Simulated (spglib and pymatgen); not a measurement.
## CsHO in Cmc2₁

Space group Cmc2₁ (No. 36); a = 4.322 Å, b = 11.383 Å, c = 4.504 Å, α = β = γ = 90.00°

```csv
atom,site,symmetry,x,y,z
Cs,4a,m..,0.0000,0.1384,0.7367
H,4a,m..,0.0000,0.5330,0.1076
O,4a,m..,0.0000,0.5917,0.2654
```

**Question.** Do the factor-group analysis of the Γ-point phonons.

**Answer.** Point group mm2, 6 atoms in the primitive cell, 18 modes. Γ = 6A1 + 3A2 + 3B1 + 6B2. Acoustic: A1 + B1 + B2. IR active: 5A1 + 2B1 + 5B2. Raman active: 5A1 + 3A2 + 2B1 + 5B2. Silent: none. (Labels as in phonopy's character tables, standard setting.)…

The structure is the DFT-relaxed one (GGA, GGA+U or r2SCAN) of Materials Project entry mp-625136. By spglib and pymatgen, symprec 0.01 Å.
